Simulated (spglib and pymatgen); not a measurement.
## SrPr$_{3}$(FeO$_{3}$)$_{4}$ structure problem

Space group Pm (No. 6); a = 5.550 Å, b = 7.856 Å, c = 5.611 Å, α = 90.00°, β = 90.18°, γ = 90.00°

| atom | site | symmetry | x | y | z |
|---|---|---|---|---|---|
| Sr | 1b | m | 0.4941 | 0.5000 | 0.4688 |
| Pr | 1b | m | 0.0132 | 0.5000 | 0.9569 |
| Pr | 1a | m | 0.5078 | 0.0000 | 0.5447 |
| Pr | 1a | m | 0.9922 | 0.0000 | 0.0410 |
| Fe | 2c | 1 | 0.4999 | 0.2513 | 0.0028 |
| Fe | 2c | 1 | 0.0012 | 0.2511 | 0.4992 |
| O | 2c | 1 | 0.2047 | 0.2856 | 0.2055 |
| O | 2c | 1 | 0.2793 | 0.2821 | 0.7192 |
| O | 2c | 1 | 0.7831 | 0.2052 | 0.7839 |
| O | 2c | 1 | 0.7156 | 0.2029 | 0.2857 |
| O | 1b | m | 0.5819 | 0.5000 | 0.0082 |
| O | 1b | m | 0.9414 | 0.5000 | 0.5205 |
| O | 1a | m | 0.4239 | 0.0000 | 0.9852 |
| O | 1a | m | 0.0777 | 0.0000 | 0.4820 |

Compute the powder pattern for Cu Kα radiation (λ = 1.54184 Å).

Simulated powder pattern, Cu Kα, λ = 1.54184 Å (kinematic, ideal powder, no thermal factors, no anomalous dispersion; the 30 strongest lines at most, above 1 %, up to 2θ = 90°):

| 2θ (°) | d (Å) | I/Imax (%) | hkl |
|---|---|---|---|
| 22.50 | 3.952 | 9.9 | (-1 0 1) |
| 22.57 | 3.940 | 11 | (101) |
| 22.64 | 3.928 | 12 | (020) |
| 25.22 | 3.531 | 8.8 | (-1 1 1) |
| 25.29 | 3.522 | 7.2 | (111) |
| 31.90 | 2.806 | 46 | (002) |
| 32.13 | 2.786 | 100 | (-1 2 1) |
| 32.18 | 2.782 | 100 | (121) |
| 32.26 | 2.775 | 49 | (200) |
| 33.93 | 2.642 | 10.0 | (012) |
| 39.47 | 2.283 | 18 | (022) |
| 39.77 | 2.267 | 21 | (220) |
| 45.92 | 1.976 | 27 | (-2 0 2) |
| 46.07 | 1.970 | 28 | (202) |
| 46.22 | 1.964 | 31 | (040) |
| 47.49 | 1.914 | 5.9 | (032) |
| 52.91 | 1.731 | 7.8 | (-1 1 3) |
| 53.01 | 1.728 | 7.5 | (113) |
| 56.95 | 1.617 | 13 | (-1 2 3) |
| 57.05 | 1.614 | 14 | (123) |
| 57.26 | 1.609 | 19 | (042) |
| 57.41 | 1.605 | 21 | (-3 2 1) |
| 57.49 | 1.603 | 22 | (240) |
| 57.50 | 1.603 | 22 | (321) |
| 67.20 | 1.393 | 14 | (-2 4 2) |
| 67.32 | 1.391 | 15 | (242) |
| 67.50 | 1.388 | 7.7 | (400) |
| 76.67 | 1.243 | 8.1 | (-1 6 1) |
| 76.70 | 1.243 | 8.1 | (161) |
| 85.73 | 1.133 | 7.4 | (440) |

Structure: Materials Project mp-1218104, relaxed with DFT. By spglib and pymatgen, symprec 0.01 Å.
